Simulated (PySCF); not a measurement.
Gas-phase reaction: 2 SnBr2 + 2 F2 → SnBr4 + SnF4

Energies from PySCF (xtb for GFN2), thermal terms from the rigid-rotor harmonic-oscillator model, ideal gas at 1 bar. † marks an energy on the PBE0/def2-TZVP geometry and frequencies; other levels use their own. All species are closed-shell singlets. Sn: scalar-relativistic def2 core potential, no spin-orbit coupling. Br: all electrons, no relativistic terms. The harmonic model lacks anharmonicity and excited electronic states, which grow with temperature; levels with a mode under 35 cm⁻¹ are left out. Soft modes under 120 cm⁻¹ make the harmonic entropy rough for SnBr2, SnBr4.

```csv
level,"ΔE electronic, kJ","ΔH°(298 K), kJ","ΔS°(298 K), J/K","ΔG°(800 K), kJ"
GFN2-xTB,-526,-520,-269,-312
HF/def2-TZVP†,-1233,-1225,-323,-973
PBE/def2-TZVP†,-1049,-1041,-323,-789
r2SCAN/def2-TZVP†,-1145,-1137,-323,-885
LDA/def2-TZVP†,-1126,-1119,-323,-867
ωB97M-V/def2-TZVP†,-1154,-1146,-323,-894
ωB97X-V/def2-TZVP†,-1175,-1167,-323,-915
```
ΔH° is lowest at HF/def2-TZVP† and highest at GFN2-xTB. No reference value is set beside these.
